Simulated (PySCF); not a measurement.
Bonds broken one at a time in the series silaethenyl-X. Gas-phase values, no solvent. One relaxed conformer stands for each flexible species; it need not be the lowest. Strings in code marks are SMILES.

Computed with ωB97X-D3(BJ)/def2-TZVP // PBE0-D3(BJ)/def2-TZVP in PySCF 2.14.0. 

| species | dipole moment (D) |
|---|---|
| whole molecule (`C=[SiH2]`) | 0.92 |
| radical fragment (`[CH3]`) | 0.00 |
| whole molecule (`C=[SiH]CC` (C–Si–C–C torsion 1°)) | – |
| whole molecule (`C=[SiH]F`) | 1.14 |
| whole molecule (`C=[SiH]Br`) | 0.88 |
| whole molecule (`C=[SiH]O` (C–Si–O–H torsion 0°)) | – |
| radical fragment (`C[O]`) | 2.04 |
| radical fragment (`[SiH](=C)[O]`) | 4.52 |
| whole molecule (`C=[SiH][SiH3]`) | 0.89 |
| radical fragment (`C[S]`) | 1.73 |
| radical fragment (`[S][SiH]=C`) | 3.70 |
| whole molecule (`B[SiH]=C` (H–B–Si–C torsion 180°)) | – |
